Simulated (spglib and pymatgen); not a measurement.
A powder of Tm$_{2}$CdS$_{4}$ is cubic.

Simulated powder pattern, Co Kα, λ = 1.79026 Å (kinematic, ideal powder, no thermal factors, no anomalous dispersion; the 18 strongest lines at most, above 1 %, up to 2θ = 90°):

```tsv
2θ (°)	I/Imax (%)
16.04	24
26.33	17
30.98	100
32.40	20
37.58	32
41.10	4.3
46.47	7.0
49.48	43
54.20	59
56.91	6.4
63.75	14
64.58	11
67.83	7.5
74.12	3.8
76.43	23
80.22	9.6
88.44	15
89.19	5.4
```

### Question
What lattice and cell parameters give these lines?

### Answer
With 1/d² = (h² + k² + l²)/a², the values of sin²θ stand in the ratios 3 : 8 : 11 : 12 : 16 : 19 : 24 : 27 : 32 : 35 : 43 : 44 : 48 : 56 : 59 : 64 : 75 : 76. Centring F, a = 11.115 Å, b = 11.115 Å, c = 11.115 Å, α = 90.00°, β = 90.00°, γ = 90.00°. Lines: 16.04° (111), 26.33° (220), 30.98° (311), 32.40° (222), 37.58° (400), 41.10° (331), 46.47° (422), 49.48° (511)+(333), 54.20° (440), 56.91° (531), 63.75° (533), 64.58° (622), 67.83° (444), 74.12° (642), 76.43° (731)+(553), 80.22° (800), 88.44° (751)+(555), 89.19° (662). The structure behind the pattern has space group Fd-3m, origin choice 1 (No. 227); the lines alone need not fix it.

Structure: Materials Project mp-4324, relaxed with DFT. Analysis: spglib and pymatgen, 0.01 Å.
